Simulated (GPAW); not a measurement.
# A self-consistent single point of MgTi4S8 (P1, 13 atoms in the cell) with GPAW

Method: PBEsol, GPAW PAW datasets PBEsol (made by gpaw-setup) (plane waves; GPAW).

Input:

```python
from ase import Atoms
from ase.units import GPa
from gpaw import GPAW

atoms = Atoms(['Mg', 'Ti', 'Ti', 'Ti', 'Ti', 'S', 'S', 'S', 'S', 'S', 'S', 'S', 'S'],
              cell=[[3.528465, 2.037160, 5.709067],
                    [-3.528465, 2.037160, 5.709067],
                    [0.000000, -4.074320, 5.709067]],
              positions=[[0.009428, 0.032648, 0.002124],
                         [-1.742035, -1.016712, 5.706013],
                         [1.758185, -1.008080, 5.671644],
                         [-0.025754, 2.060593, 5.685985],
                         [0.028768, 0.000996, 8.565039],
                         [-0.005300, -0.009420, 12.780466],
                         [0.007417, 0.015071, 4.364764],
                         [0.017032, -2.040682, 7.137047],
                         [-0.001500, 1.971321, 9.979854],
                         [1.700417, 0.978485, 7.158725],
                         [-1.725437, -1.000264, 10.029044],
                         [-1.726309, 1.003802, 7.125184],
                         [1.705092, -0.987760, 9.993727]],
              pbc=True)

calc = GPAW(mode={'name': 'pw', 'ecut': 850},
            xc='PBEsol',
            kpts=(3, 3, 3),
            occupations={'name': 'marzari-vanderbilt', 'width': 0.136},
            nbands=-19,
            convergence={'density': 1e-05},
            symmetry={'symmorphic': False, 'tolerance': 0.0005},
            maxiter=150,
            txt='-')

atoms.calc = calc

energy = atoms.get_potential_energy()
print('Energy (eV):', round(energy, 6))
forces = atoms.get_forces()
print('Forces (eV/Ang):')
print(forces.round(5))
stress = atoms.get_stress()
print('Stress (GPa, Voigt):', (stress / GPa).round(4))
```

Output (repeated stretches shortened):

```
Input parameters:
  convergence: {density: 1e-05}
  kpts: [3 3 3]
  maxiter: 150
  mode: {ecut: 850,
         name: pw}
  nbands: -19
  occupations: {name: marzari-vanderbilt,
                width: 0.136}
  symmetry: {symmorphic: False,
             tolerance: 0.0005}
  xc: PBEsol

species:
  Mg:
    name: Magnesium
    Z: 12.0
    valence: 10
    core: 2
    charge: 0.0
    file: Mg.PBEsol.gz

    # Using partial waves for Mg as LCAO basis

  Ti:
    name: Titanium
    Z: 22.0
    valence: 12
    core: 10
    charge: 0.0
    file: Ti.PBEsol.gz

    # Using partial waves for Ti as LCAO basis

  S:
    name: Sulfur
    Z: 16.0
    valence: 6
    core: 10
    charge: 0.0
    file: S.PBEsol.gz

    # Using partial waves for S as LCAO basis

Reference energy: -184950.270561  # eV

Spin-paired calculation

Convergence criteria:
 Maximum [total energy] change in last 3 cyles: 0.0005 eV / valence electron
 Maximum integral of absolute [dens]ity change: 1e-05 electrons / valence electron
 Maximum integral of absolute [eigenst]ate change: 4e-08 eV^2 / valence electron
 Maximum number of scf [iter]ations: 150

Symmetries present (total): 1
Symmetries with fractional translations: 0
27 k-points: 3 x 3 x 3 Monkhorst-Pack grid
14 k-points in the irreducible part of the Brillouin zone
       k-points in crystal coordinates                weights
   0:     0.00000000    0.00000000    0.00000000          1/27
   1:     0.00000000    0.00000000    0.33333333          2/27
   2:     0.00000000    0.33333333   -0.33333333          2/27
   3:     0.00000000    0.33333333    0.00000000          2/27
   4:     0.00000000    0.33333333    0.33333333          2/27
   5:     0.33333333   -0.33333333   -0.33333333          2/27
   6:     0.33333333   -0.33333333    0.00000000          2/27
   7:     0.33333333   -0.33333333    0.33333333          2/27
   8:     0.33333333    0.00000000   -0.33333333          2/27
   9:     0.33333333    0.00000000    0.00000000          2/27
          ...
  13:     0.33333333    0.33333333    0.33333333          2/27

Wave functions: Plane wave expansion
  Cutoff energy: 850.000 eV
  Number of coefficients (min, max): 13797, 13874
  Pulay-stress correction: 0.000000 eV/Ang^3 (de/decut=0.000000)

Occupation numbers: Marzari-Vanderbilt:
  width: 0.1360  # eV

Eigensolver

Densities:
  Coarse grid: 48*48*48 grid
  Fine grid: 96*96*96 grid
  Total Charge: 0.000000

Density mixing:
  Method: separate
  Backend: pulay
  Linear mixing parameter: 0.05
  old densities: 5
  Damping of long wavelength oscillations: 50

Hamiltonian:
  XC and Coulomb potentials evaluated on a 96*96*96 grid
  External potential:
    NoExternalPotential

XC parameters: PBEsol with 2 nearest neighbor stencil

Number of atoms: 13
Number of atomic orbitals: 92
Number of bands in calculation: 72
Number of valence electrons: 106
Bands to converge: occupied

Density initialized from atomic densities
  72 bands from LCAO basis set

Atomic positions and initial magnetic moments

Positions:
   0 Mg     0.009428    0.032648    0.002124    ( 0.0000,  0.0000,  0.0000)
   1 Ti    -1.742035   -1.016712    5.706013    ( 0.0000,  0.0000,  0.0000)
   2 Ti     1.758185   -1.008080    5.671644    ( 0.0000,  0.0000,  0.0000)
   3 Ti    -0.025754    2.060593    5.685985    ( 0.0000,  0.0000,  0.0000)
   4 Ti     0.028768    0.000996    8.565039    ( 0.0000,  0.0000,  0.0000)
   5 S     -0.005300   -0.009420   12.780466    ( 0.0000,  0.0000,  0.0000)
   6 S      0.007417    0.015071    4.364764    ( 0.0000,  0.0000,  0.0000)
   7 S      0.017032   -2.040682    7.137047    ( 0.0000,  0.0000,  0.0000)
   8 S     -0.001500    1.971321    9.979854    ( 0.0000,  0.0000,  0.0000)
   9 S      1.700417    0.978485    7.158725    ( 0.0000,  0.0000,  0.0000)
  10 S     -1.725437   -1.000264   10.029044    ( 0.0000,  0.0000,  0.0000)
  11 S     -1.726309    1.003802    7.125184    ( 0.0000,  0.0000,  0.0000)
  12 S      1.705092   -0.987760    9.993727    ( 0.0000,  0.0000,  0.0000)

Unit cell:
           periodic     x           y           z      points  spacing
  1. axis:    yes    3.528465    2.037160    5.709067    48     0.1199
  2. axis:    yes   -3.528465    2.037160    5.709067    48     0.1199
  3. axis:    yes    0.000000   -4.074320    5.709067    48     0.1199

  Lengths:   7.013810   7.013810   7.013810
  Angles:   60.407153  60.407153  60.407157

Effective grid spacing dv^(1/3) = 0.1306

     iter     time        total  log10-change:
                         energy   eigst   dens
iter:   1 --:--:--   -86.243150
iter:   2 --:--:--   -85.749302   -0.64  -1.18
iter:   3 --:--:--   -84.157675   -1.44  -1.22
iter:   4 --:--:--   -83.841039   -1.82  -1.38
iter:   5 --:--:--   -83.798787   -1.39  -1.48
iter:   6 --:--:--   -84.095754   -1.68  -1.75
iter:   7 --:--:--   -83.697065   -2.05  -1.72
iter:   8 --:--:--   -83.702866   -2.03  -1.96
iter:   9 --:--:--   -83.672613c  -3.13  -2.27
iter:  10 --:--:--   -83.672014c  -4.16  -2.63
iter:  11 --:--:--   -83.671768c  -3.81  -2.68
iter:  12 --:--:--   -83.670252c  -3.83  -2.85
iter:  13 --:--:--   -83.670069c  -5.27  -3.12
iter:  14 --:--:--   -83.670123c  -4.46  -3.18
iter:  15 --:--:--   -83.669848c  -4.98  -3.22
iter:  16 --:--:--   -83.669846c  -6.25  -3.44
iter:  17 --:--:--   -83.669898c  -5.17  -3.51
iter:  18 --:--:--   -83.669861c  -6.08  -3.62
iter:  19 --:--:--   -83.669860c  -6.21  -3.79
iter:  20 --:--:--   -83.669856c  -6.28  -4.00
iter:  21 --:--:--   -83.669855c  -7.12  -4.29
iter:  22 --:--:--   -83.669854c  -7.04  -4.41
iter:  23 --:--:--   -83.669854c  -7.82c -4.64
iter:  24 --:--:--   -83.669854c  -8.72c -4.85
iter:  25 --:--:--   -83.669854c  -8.76c -4.88
iter:  26 --:--:--   -83.669854c  -9.53c -4.98
iter:  27 --:--:--   -83.669854c  -8.63c -5.06c

Converged after 27 iterations.

Dipole moment: (-0.585602, -1.527130, 0.447786) |e|*Ang

Energy contributions relative to reference atoms: (reference = -184950.270561)

Kinetic:        +66.874197
Potential:      -76.067998
External:        +0.000000
XC:             -75.545722
Entropy (-ST):   -0.007339
Local:           +1.077009
SIC:             +0.000000
--------------------------
Free energy:    -83.669854
Extrapolated:   -83.669854

Showing only first 2 kpts
 Kpt  Band  Eigenvalues  Occupancy
  0    51      5.49373    2.00000
  0    52      5.53040    2.00000
  0    53      5.66708    2.00002
  0    54      5.81689    2.00558

  1    51      5.22283    2.00000
  1    52      6.02153    2.16439
  1    53      6.11007    1.78651
  1    54      6.36986    0.02659

Fermi level: 6.20487

No gap
No difference between direct/indirect transitions
Energy (eV): -83.669854

Forces in eV/Ang:
  0 Mg   -0.20242   -0.33902   -0.00081
  1 Ti   -0.14548   -0.05195    0.22431
  2 Ti    0.03779   -0.08306    0.44270
  3 Ti    0.13928   -0.03138    0.45174
  4 Ti   -0.30788   -0.15633   -0.13654
  5 S     0.07339    0.10872   -0.37183
  6 S    -0.06134   -0.10649    0.00682
  7 S    -0.11184    0.77835    0.02803
  8 S     0.04855   -0.01121    0.12455
  9 S     0.03668    0.00747   -0.33873
 10 S     0.20200    0.20561   -0.47683
 11 S     0.27041   -0.31920    0.04521
 12 S     0.02092   -0.00133    0.00129

Stress tensor:
     0.020756    -0.000262     0.000185
    -0.000262     0.021795    -0.001319
     0.000185    -0.001319     0.019087
Stress (GPa, Voigt): [ 3.3254  3.492   3.0581 -0.2114  0.0296 -0.0421]
```

The run converged in 27 iterations. GPAW prints stress with tension positive.

The starting cell comes from a database of computed structures (which also holds hypothetical and non-ambient phases and stackings), without a prior relaxation at this level. Its atoms were displaced at random from the sites of space group no. 166. Spin polarisation is off, so a magnetic state, if there is one, cannot be reached. With a pressure of about -3 GPa the cell is away from its equilibrium volume at this level.

Cost on one core of a shared machine: roughly 10 min.
